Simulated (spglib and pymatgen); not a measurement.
Consider the following.

```
CELL_PARAMETERS angstrom
      0.00000     4.29594     4.29594
      4.29594     0.00000     4.29594
      4.29594     4.29594     0.00000
ATOMIC_POSITIONS crystal
  Rb 0.75000 0.75000 0.75000
  Rb 0.25000 0.25000 0.25000
  Na 0.50000 0.50000 0.50000
  Cr 0.00000 0.00000 0.00000
  F  0.77183 0.22817 0.77183
  F  0.22817 0.77183 0.22817
  F  0.77183 0.22817 0.22817
  F  0.22817 0.77183 0.77183
  F  0.77183 0.77183 0.22817
  F  0.22817 0.22817 0.77183
```

Problem. Find the space group, the conventional cell and the occupied Wyckoff positions.

Solution. Cubic, point group m-3m, Pearson symbol cF40; the primitive cell holds 10 atoms. Sites, in one of the equivalent choices of origin:

Space group Fm-3m (No. 225); a = b = c = 8.592 Å, α = β = γ = 90.00°

| atom | site | symmetry | x | y | z |
|---|---|---|---|---|---|
| Rb | 8c | -43m | 0.2500 | 0.2500 | 0.2500 |
| Na | 4b | m-3m | 0.5000 | 0.5000 | 0.5000 |
| Cr | 4a | m-3m | 0.0000 | 0.0000 | 0.0000 |
| F | 24e | 4m.m | 0.0000 | 0.0000 | 0.2282 |

Structure: Materials Project mp-560936, relaxed with DFT. By spglib and pymatgen, symprec 0.01 Å.
